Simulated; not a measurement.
C3H4O, SMILES `C=CC=O` (C–C–C–O torsion 180°) (charge 0, multiplicity 1).

Calculation: PBE/cc-pVTZ // B3LYP-D3(BJ)/def2-TZVP.

Input for the program:
```yaml
crystal:
  periodic: [false, false, false]
  atoms:
    - { symbol: C, position_ang: [-1.206048, 0.166401, -0.067769] }
    - { symbol: C, position_ang: [-0.060474, -0.27908, 0.443362] }
    - { symbol: C, position_ang: [1.224501, 0.010417, -0.209639] }
    - { symbol: O, position_ang: [2.296809, -0.363627, 0.201743] }
    - { symbol: H, position_ang: [-1.218676, 0.754238, -0.979397] }
    - { symbol: H, position_ang: [-2.161925, -0.03554, 0.397181] }
    - { symbol: H, position_ang: [-0.021354, -0.868144, 1.352572] }
    - { symbol: H, position_ang: [1.147167, 0.615334, -1.138049] }
basis:
  gaussian: { orbitals: cc-pVTZ }
hamiltonian:
  xc: pbe
```

Output:

```
Functional definition: PBE
899 factors; their error is unknown
mean field evaluation 1: about -5209.5437 eV, gradient 6.1e1 eV
mean field evaluation 2: about -5199.3229 eV, gradient 9.2e1 eV
mean field evaluation 4: about -5217.5959 eV, gradient 8.3e0 eV
mean field evaluation 8: about -5217.7476 eV, gradient 4.9e-2 eV
mean field evaluation 16: about -5217.7271 eV, gradient 4.9e-5 eV
mean field -5217.72712598 eV, -191.7479351774 hartree, gradient 4.9e-5 eV, S^2 0.000000; 0 other end points of the search recorded, 0 dependent functions left out
reference -5217.72715722 eV, -191.7479363253 hartree; 15, 15 occupied and 161, 161 virtual orbitals, 899 factors
Total energy: -5217.72715722 eV, -191.7479363253 hartree
```
